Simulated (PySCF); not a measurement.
Gas-phase reaction: GeH₂ + GeCl₄ = GeH₂Cl₂ + GeCl₂

Energies from PySCF, thermal terms from the rigid-rotor harmonic-oscillator model, ideal gas at 1 bar. † marks an energy on the PBE0/def2-TZVP geometry and frequencies; other levels use their own. CCSD(T) freezes the core. 6-31G* has spherical d functions here. All species are closed-shell singlets. B3LYP is the form with VWN-RPA correlation. Ge: all electrons, no relativistic terms. GeH₂: computed as isolated molecules; such fragments, hydroxides, amides, oligomers or adducts are transient or little studied in the gas. CCSD(T) isn't extrapolated to the basis-set limit.

HF/6-31G* gives ΔH°(298 K) = -126 kJ.

Question: What do CCSD(T)/def2-SVP†, BLYP/def2-TZVP†, B3LYP/6-31G* give?

Answer: CCSD(T)/def2-SVP†: -107 kJ; BLYP/def2-TZVP†: -153 kJ; B3LYP/6-31G*: -147 kJ. For scale, ΔH°(298 K) is -126 kJ at this level, -126 kJ at ωB97M-V/def2-TZVP†, and runs from -168 to -107 kJ over the 20 levels computed († marks an energy on the PBE0/def2-TZVP geometry).
